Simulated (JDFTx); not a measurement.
An input for a modified build of JDFTx (Co(110), linear PCM (GLSSA13), water, 1 M NaF; bohr, hartree) and the course of its log:

```
lattice \
  6.6391936909 0.0000000000 0.0000000000 \
  0.0000000000 4.6946188891 0.0000000000 \
  0.0000000000 0.0000000000 39.6842486171
coords-type Lattice
ion Co 0.0000000000 0.0000000000 -0.1182993010 0
ion Co 0.5000000000 0.5000000000 -0.0591496510 0
ion Co 0.0000000000 0.0000000000 0.0000000000 0
ion Co 0.5000000000 0.5000000000 0.0591496510 0
ion Co 0.0000000000 0.0000000000 0.1182993010 0
ion-species pseudo/co_pbe_v1.2.upf
elec-cutoff 20 100
elec-ex-corr gga-PBE
coulomb-interaction Slab 001
coulomb-truncation-embed 0 0 0
kpoint-folding 3 4 1
elec-smearing Fermi 0.004
elec-n-bands 58
spintype z-spin
elec-initial-magnetization 8.5 no
initial-magnetic-moments Co 1.7 1.7 1.7 1.7 1.7
electronic-scf nIterations 100 energyDiffThreshold 1e-08 mixFraction 0.3
fluid LinearPCM
pcm-variant GLSSA13
fluid-solvent H2O
fluid-cation Na+ 1
fluid-anion F- 1
fluid-minimize nIterations 400 knormThreshold 1e-11
wavefunction read vac.wfns
elec-initial-eigenvals vac.eigenvals
dump-name f0.$VAR
dump End State Ecomponents EigStats BandEigs Forces ElecDensity IonicPositions Fillings Kpoints Dtot FluidDebug BoundCharge FluidDensity
```

```
[one cycle in 5 is shown, and the last three; fluid-solver lines are left out]
	FillingsUpdate:  mu: -0.153036480  nElectrons: 85.000000  magneticMoment: [ Abs: 9.82377  Tot: +9.06488 ]
SCF: Cycle:  0   F: -743.403877950812216   dF: +3.522e-04   |Residual|: 1.168e-02   |deigs|: 3.697e-05
	FillingsUpdate:  mu: -0.151677432  nElectrons: 85.000000  magneticMoment: [ Abs: 9.82301  Tot: +9.06418 ]
SCF: Cycle:  5   F: -743.404268961864886   dF: -3.000e-06   |Residual|: 1.968e-03   |deigs|: 3.530e-04
	FillingsUpdate:  mu: -0.150650511  nElectrons: 85.000000  magneticMoment: [ Abs: 9.82347  Tot: +9.06395 ]
SCF: Cycle: 10   F: -743.404274681938773   dF: -2.985e-08   |Residual|: 8.103e-05   |deigs|: 1.369e-04
	FillingsUpdate:  mu: -0.150550072  nElectrons: 85.000000  magneticMoment: [ Abs: 9.82374  Tot: +9.06412 ]
SCF: Cycle: 15   F: -743.404274825859147   dF: -7.265e-08   |Residual|: 5.202e-05   |deigs|: 1.016e-04
	FillingsUpdate:  mu: -0.150567939  nElectrons: 85.000000  magneticMoment: [ Abs: 9.82377  Tot: +9.06427 ]
SCF: Cycle: 20   F: -743.404274819775651   dF: -1.831e-08   |Residual|: 8.540e-05   |deigs|: 4.086e-05
	FillingsUpdate:  mu: -0.150542050  nElectrons: 85.000000  magneticMoment: [ Abs: 9.82379  Tot: +9.06438 ]
SCF: Cycle: 25   F: -743.404274839562845   dF: -3.621e-08   |Residual|: 6.797e-05   |deigs|: 7.158e-05
	FillingsUpdate:  mu: -0.150551289  nElectrons: 85.000000  magneticMoment: [ Abs: 9.82380  Tot: +9.06438 ]
SCF: Cycle: 30   F: -743.404274822141815   dF: +2.042e-08   |Residual|: 8.627e-05   |deigs|: 4.949e-05
	FillingsUpdate:  mu: -0.150572133  nElectrons: 85.000000  magneticMoment: [ Abs: 9.82380  Tot: +9.06437 ]
SCF: Cycle: 35   F: -743.404274806026933   dF: +3.782e-08   |Residual|: 1.060e-04   |deigs|: 5.320e-05
	FillingsUpdate:  mu: -0.150547974  nElectrons: 85.000000  magneticMoment: [ Abs: 9.82380  Tot: +9.06436 ]
SCF: Cycle: 40   F: -743.404274836060381   dF: +1.179e-08   |Residual|: 7.693e-05   |deigs|: 1.398e-05
	FillingsUpdate:  mu: -0.150567420  nElectrons: 85.000000  magneticMoment: [ Abs: 9.82380  Tot: +9.06435 ]
SCF: Cycle: 45   F: -743.404274807336719   dF: +2.294e-08   |Residual|: 1.187e-04   |deigs|: 2.001e-05
	FillingsUpdate:  mu: -0.150557211  nElectrons: 85.000000  magneticMoment: [ Abs: 9.82380  Tot: +9.06435 ]
SCF: Cycle: 50   F: -743.404274829003270   dF: +1.435e-08   |Residual|: 9.299e-05   |deigs|: 1.802e-05
	FillingsUpdate:  mu: -0.150537035  nElectrons: 85.000000  magneticMoment: [ Abs: 9.82380  Tot: +9.06435 ]
SCF: Cycle: 55   F: -743.404274804501938   dF: +4.216e-08   |Residual|: 1.289e-04   |deigs|: 3.101e-05
	FillingsUpdate:  mu: -0.150555743  nElectrons: 85.000000  magneticMoment: [ Abs: 9.82380  Tot: +9.06435 ]
SCF: Cycle: 60   F: -743.404274830206646   dF: +1.341e-08   |Residual|: 9.591e-05   |deigs|: 1.355e-05
	FillingsUpdate:  mu: -0.150545503  nElectrons: 85.000000  magneticMoment: [ Abs: 9.82380  Tot: +9.06435 ]
SCF: Cycle: 65   F: -743.404274844040742   dF: -1.087e-08   |Residual|: 5.113e-05   |deigs|: 2.617e-05
	FillingsUpdate:  mu: -0.150568183  nElectrons: 85.000000  magneticMoment: [ Abs: 9.82380  Tot: +9.06435 ]
SCF: Cycle: 70   F: -743.404274783553547   dF: +4.432e-08   |Residual|: 1.622e-04   |deigs|: 2.311e-05
	FillingsUpdate:  mu: -0.150553582  nElectrons: 85.000000  magneticMoment: [ Abs: 9.82380  Tot: +9.06435 ]
SCF: Cycle: 75   F: -743.404274840278958   dF: +4.597e-09   |Residual|: 7.139e-05   |deigs|: 1.343e-05
	FillingsUpdate:  mu: -0.150567210  nElectrons: 85.000000  magneticMoment: [ Abs: 9.82380  Tot: +9.06435 ]
SCF: Cycle: 80   F: -743.404274782219318   dF: +4.772e-08   |Residual|: 1.529e-04   |deigs|: 1.981e-05
	FillingsUpdate:  mu: -0.150568315  nElectrons: 85.000000  magneticMoment: [ Abs: 9.82380  Tot: +9.06435 ]
SCF: Cycle: 85   F: -743.404274846681915   dF: -6.552e-08   |Residual|: 2.363e-05   |deigs|: 3.519e-05
	FillingsUpdate:  mu: -0.150556365  nElectrons: 85.000000  magneticMoment: [ Abs: 9.82380  Tot: +9.06435 ]
SCF: Cycle: 90   F: -743.404274847666329   dF: -3.896e-08   |Residual|: 2.229e-05   |deigs|: 1.641e-05
	FillingsUpdate:  mu: -0.150558779  nElectrons: 85.000000  magneticMoment: [ Abs: 9.82380  Tot: +9.06435 ]
SCF: Cycle: 95   F: -743.404274843487656   dF: -7.957e-08   |Residual|: 6.037e-05   |deigs|: 2.327e-05
	FillingsUpdate:  mu: -0.150560617  nElectrons: 85.000000  magneticMoment: [ Abs: 9.82380  Tot: +9.06435 ]
SCF: Cycle: 97   F: -743.404274836235913   dF: +6.783e-09   |Residual|: 7.336e-05   |deigs|: 9.184e-06
	FillingsUpdate:  mu: -0.150538388  nElectrons: 85.000000  magneticMoment: [ Abs: 9.82380  Tot: +9.06435 ]
SCF: Cycle: 98   F: -743.404274732970066   dF: +1.033e-07   |Residual|: 2.208e-04   |deigs|: 2.253e-05
	FillingsUpdate:  mu: -0.150560158  nElectrons: 85.000000  magneticMoment: [ Abs: 9.82380  Tot: +9.06435 ]
SCF: Cycle: 99   F: -743.404274844937049   dF: -1.120e-07   |Residual|: 5.191e-05   |deigs|: 2.183e-05
SCF: None of the convergence criteria satisfied after 100 iterations.
IonicMinimize: Iter:   0  F: -743.404274844937049  |grad|_K:  0.000e+00
IonicMinimize: Converged (|grad|_K<1.000000e-04).
```

This run gave no converged result. The loop ran out of cycles short of its threshold. It has stalled and not diverged: the last ten energies span 1e-07 Ha, so the total is near its end, but levels, forces and charges aren't shown converged.
